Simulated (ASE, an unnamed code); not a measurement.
One thermal frame of SnO2 (rutile type), cell Sn24O48, started from the crystal [in the CHGNet run: it stayed crystalline; mean temperature 301 K (target 300 K); density 6.56 g/cm³, volume +7 % from the start crystal's], 300 K, computed in the unnamed code (plane waves, PAW) at several levels on the same positions and k-sampling (Γ only); no spin polarisation or spin-orbit coupling.

The frame comes from MD with CHGNet (ASE). The base level is PBE (cutoff 420 eV), whose static pressure on this k-sampling is -1.3 GPa. On the run's last frame a denser k-mesh moved the forces by 0.014 eV/Å rms, the static pressure by 0.36 GPa and the free energy by -18 meV/atom, which is about how far such values are converged. CHGNet's forces on these frames are only 0.73 times the DFT ones, so the atoms are displaced more than DFT's own dynamics would at this temperature. That check is the base level's. Differences between levels on one k-sampling err less than the absolute values. Cutoffs of the other levels: 500 eV for r2SCAN, the files' default (420 eV for most) otherwise. Volume per atom 12.72 Å³.

```json
[
 {"level": "PBE", "static pressure less the base's (GPa)": "0", "rms force change from the base (eV/Å)": "0", "gap at the supercell's Γ (eV)": "0.41", "cost": "(base)"},
 {"level": "r2SCAN", "static pressure less the base's (GPa)": "___", "rms force change from the base (eV/Å)": "___", "gap at the supercell's Γ (eV)": "___", "cost": "about 120 core-seconds (a rough figure)"}
]
```

Q: Fill in the missing entries.

A: 
- r2SCAN, static pressure less the base's (GPa): -7.5
- r2SCAN, rms force change from the base (eV/Å): 0.07
- r2SCAN, gap at the supercell's Γ (eV): 1.00

The unnamed code is a program for electronic structure.
